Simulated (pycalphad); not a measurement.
An equivalent pycalphad script:

```python
from pycalphad import Database, equilibrium, calculate, variables as v
import numpy as np
db = Database('COST507.tdb')
comps = ['ZN', 'SN', 'VA']
phases = ['BCT_A5', 'HCP_ZN', 'LIQUID']
eq = equilibrium(db, comps, phases, {v.X('SN'): 0.897, v.T: np.arange(900, 299, -25), v.P: 101325, v.N: 1}, output=['HM', 'SM'])
```

Computed with pycalphad from the COST 507 light-alloy database (1999), at 1 atm. The database dates from 1999; later assessments differ in places, in temperatures and in the compounds included. Phase fractions are per mole of atoms.

Results at three of the temperatures:

```
T = 675.00 K, P = 101325 Pa, N = 1 mol of atoms
G = -42299 J/mol, H = 18760 J/mol, S = 90.46 J/(mol K)  (SER reference)
chemical potentials (J/mol): Zn -40937, Sn -42456
phase             fraction      x(Zn)      x(Sn)
LIQUID              1.0000     0.1030     0.8970
```

```
T = 525.00 K, P = 101325 Pa, N = 1 mol of atoms
G = -29236 J/mol, H = 14549 J/mol, S = 83.40 J/(mol K)  (SER reference)
chemical potentials (J/mol): Zn -26492, Sn -29551
phase             fraction      x(Zn)      x(Sn)
LIQUID              1.0000     0.1030     0.8970
```

```
T = 400.00 K, P = 101325 Pa, N = 1 mol of atoms
G = -20519 J/mol, H = 2850 J/mol, S = 58.42 J/(mol K)  (SER reference)
chemical potentials (J/mol): Zn -17055, Sn -20916
phase             fraction      x(Zn)      x(Sn)
BCT_A5              0.9004     0.0038     0.9962
HCP_ZN              0.0996     0.9999   8.61e-05
```

Changes of the phase set, refined by bisection:

```csv
T (K),phases above,phases below
478.8,liquid,bct (Sn) + liquid
471.7,bct (Sn) + liquid,bct (Sn) + hcp (Zn)
```

HCP_ZN is hcp (Zn); BCT_A5 is bct (Sn).
